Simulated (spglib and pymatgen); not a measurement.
**CsAu(IO₃)₄ in C2**

Space group C2 (No. 5); a = 14.165 Å, b = 5.878 Å, c = 8.689 Å, α = 90.00°, β = 109.03°, γ = 90.00°

| atom | site | symmetry | x | y | z |
|---|---|---|---|---|---|
| Cs | 2a | 2 | 0.0000 | 0.9588 | 0.0000 |
| Au | 2b | 2 | 0.5000 | 0.2642 | 0.5000 |
| I | 4c | 1 | 0.3198 | 0.0343 | 0.1693 |
| I | 4c | 1 | 0.1512 | 0.4750 | 0.3492 |
| O | 4c | 1 | 0.4034 | 0.2848 | 0.2722 |
| O | 4c | 1 | 0.2069 | 0.1249 | 0.2079 |
| O | 4c | 1 | 0.2015 | 0.6557 | 0.0322 |
| O | 4c | 1 | 0.0311 | 0.4072 | 0.2021 |
| O | 4c | 1 | 0.1499 | 0.3155 | 0.5279 |
| O | 4c | 1 | 0.3823 | 0.2693 | 0.5853 |

Question: How many optical modes are there at Γ, of which symmetry, and which show in IR and Raman spectra?

Answer: Point group 2, 18 atoms in the primitive cell, 54 modes. Γ = 26A + 28B. Acoustic: A + 2B. IR active: 25A + 26B. Raman active: 25A + 26B. Silent: none. (Labels as in phonopy's character tables, standard setting.)

Coordinates from mp-1105854 of the Materials Project (computed, not measured). By spglib and pymatgen, symprec 0.01 Å.
